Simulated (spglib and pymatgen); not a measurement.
## MgSnAs₂ in I-42d

Space group I-42d (No. 122); a = b = 6.0968 Å, c = 11.9210 Å, α = β = γ = 90.00°

| atom | site | symmetry | x | y | z |
|---|---|---|---|---|---|
| Mg | 4b | -4.. | 0.0000 | 0.0000 | 0.5000 |
| Sn | 4a | -4.. | 0.0000 | 0.0000 | 0.0000 |
| As | 8d | .2. | 0.2500 | 0.2500 | 0.3750 |

Q: How many optical modes are there at Γ, of which symmetry, and which show in IR and Raman spectra?

A: Point group -42m, 8 atoms in the primitive cell, 24 modes. Γ = A1 + 2A2 + 3B1 + 4B2 + 7E. Acoustic: B2 + E. IR active: 3B2 + 6E. Raman active: A1 + 3B1 + 3B2 + 6E. Silent: 2A2. (Labels as in phonopy's character tables, standard setting.)

Coordinates from mp-1009082 of the Materials Project (computed, not measured). Worked out with spglib and pymatgen to 0.01 Å.
